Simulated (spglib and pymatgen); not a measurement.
Space group Pnma (No. 62); a = 11.573 Å, b = 7.996 Å, c = 7.368 Å, α = 90.00°, β = 90.00°, γ = 90.00°

| atom | site | symmetry | x | y | z |
|---|---|---|---|---|---|
| Nd | 8d | 1 | 0.1752 | 0.0008 | 0.9604 |
| Hf | 4c | .m. | 0.0072 | 0.7500 | 0.4276 |
| S | 8d | 1 | 0.0826 | 0.0344 | 0.3330 |
| S | 4c | .m. | 0.3156 | 0.2500 | 0.1526 |
| S | 4c | .m. | 0.0049 | 0.7500 | 0.0584 |
| S | 4c | .m. | 0.2055 | 0.2500 | 0.6733 |

The cell is strained by -3 % along [111]; perpendicular directions and fractional coordinates are kept.

### Question
Give the symmetry of the changed crystal and its independent sites.

### Answer
Triclinic, point group -1 (order 2, from 8), Pearson symbol aP32. (No energy is implied.) Sites in one of the equivalent settings:

Space group P-1 (No. 2); a = 7.3210 Å, b = 7.9359 Å, c = 11.3896 Å, α = 91.27°, β = 91.17°, γ = 90.80°

| atom | site | symmetry | x | y | z |
|---|---|---|---|---|---|
| Nd | 2i | 1 | 0.4604 | 0.5008 | 0.3248 |
| Nd | 2i | 1 | 0.0396 | 0.5008 | 0.8248 |
| Nd | 2i | 1 | 0.9604 | 0.0008 | 0.1752 |
| Nd | 2i | 1 | 0.5396 | 0.0008 | 0.6752 |
| Hf | 2i | 1 | 0.0724 | 0.7500 | 0.5072 |
| Hf | 2i | 1 | 0.4276 | 0.7500 | 0.0072 |
| S | 2i | 1 | 0.1670 | 0.0344 | 0.5826 |
| S | 2i | 1 | 0.3330 | 0.0344 | 0.0826 |
| S | 2i | 1 | 0.3330 | 0.4656 | 0.0826 |
| S | 2i | 1 | 0.1670 | 0.4656 | 0.5826 |
| S | 2i | 1 | 0.1526 | 0.2500 | 0.3156 |
| S | 2i | 1 | 0.3474 | 0.2500 | 0.8156 |
| S | 2i | 1 | 0.5584 | 0.2500 | 0.4951 |
| S | 2i | 1 | 0.0584 | 0.7500 | 0.0049 |
| S | 2i | 1 | 0.1733 | 0.7500 | 0.2945 |
| S | 2i | 1 | 0.6733 | 0.2500 | 0.2055 |

Coordinates from mp-1196123 of the Materials Project (computed, not measured). Analysis: spglib and pymatgen, 0.01 Å.
